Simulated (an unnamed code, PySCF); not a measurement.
C2H9NOSi2, SMILES N[Si@H]1OCC[SiH2]1. Atoms are numbered in the order given.

```xyz
15

N      2.2491    -0.4046     0.8917
Si     1.0866     0.0211    -0.2983
O      0.0638    -1.2422    -0.7664
C     -1.3241    -1.0385    -0.8941
C     -1.8896    -0.1469     0.2208
Si    -0.7101     1.3348     0.4334
H      1.9627    -0.6775     1.8247
H      3.1066    -0.8721     0.6196
H      1.8742     0.4789    -1.4796
H     -1.8095    -2.0287    -0.8806
H     -1.5558    -0.5876    -1.8792
H     -1.8902    -0.7037     1.1739
H     -2.9314     0.1388     0.0070
H     -0.6730     1.8409     1.8395
H     -1.0599     2.4657    -0.4830
```
Charge 0, spin multiplicity 1.

The structure is a stationary point at PBE0-D3(BJ)/def2-SVP. The structure was generated by enumeration; whether it is a known compound was not checked. The values are those of a single conformer.

Two levels are set side by side: PBE-D3(BJ)/def2-SVP (unnamed code) and PBE0-D3(BJ)/def2-SVP (unnamed code). Each level has its own optimised geometry; the coordinates shown are those of the second. Frequencies come from the Hessian of PySCF at each geometry. Differences are taken from unrounded values.

```csv
quantity,PBE0-D3(BJ)
mean bond length (Å),1.435
bond N1–Si2 (Å),1.717
bond Si2–O3 (Å),1.692
bond Si2–Si6 (Å),2.343
bond O3–C4 (Å),1.409
bond C4–C5 (Å),1.535
bond C5–Si6 (Å),1.906
bond N1–H7 (Å),1.013
bond N1–H8 (Å),1.014
bond Si2–H9 (Å),1.492
bond C4–H10 (Å),1.103
bond C4–H11 (Å),1.108
bond C5–H12 (Å),1.104
bond C5–H13 (Å),1.101
bond Si6–H14 (Å),1.495
bond Si6–H15 (Å),1.497
highest harmonic wavenumber (cm⁻¹),3713
mean harmonic wavenumber (cm⁻¹),1276
zero-point energy (kcal/mol),71.14
```

Problem. What does PBE-D3(BJ) give, and how far is it from PBE0-D3(BJ)? (Estimate from the structure and the level; the computed values follow.)

Solution. 
```csv
quantity,PBE-D3(BJ),PBE-D3(BJ) minus PBE0-D3(BJ)
mean bond length (Å),1.446,0.011
bond N1–Si2 (Å),1.732,0.015
bond Si2–O3 (Å),1.711,0.019
bond Si2–Si6 (Å),2.352,0.009
bond O3–C4 (Å),1.424,0.015
bond C4–C5 (Å),1.545,0.009
bond C5–Si6 (Å),1.918,0.012
bond N1–H7 (Å),1.023,0.009
bond N1–H8 (Å),1.023,0.009
bond Si2–H9 (Å),1.503,0.011
bond C4–H10 (Å),1.112,0.009
bond C4–H11 (Å),1.117,0.009
bond C5–H12 (Å),1.112,0.008
bond C5–H13 (Å),1.109,0.008
bond Si6–H14 (Å),1.505,0.010
bond Si6–H15 (Å),1.507,0.010
highest harmonic wavenumber (cm⁻¹),3585,-128
mean harmonic wavenumber (cm⁻¹),1232,-44
zero-point energy (kcal/mol),68.68,-2.46
```

GGA bonds tend to be longer and softer than those of functionals with exact exchange. Differences between two approximate levels are no errors against the true value.
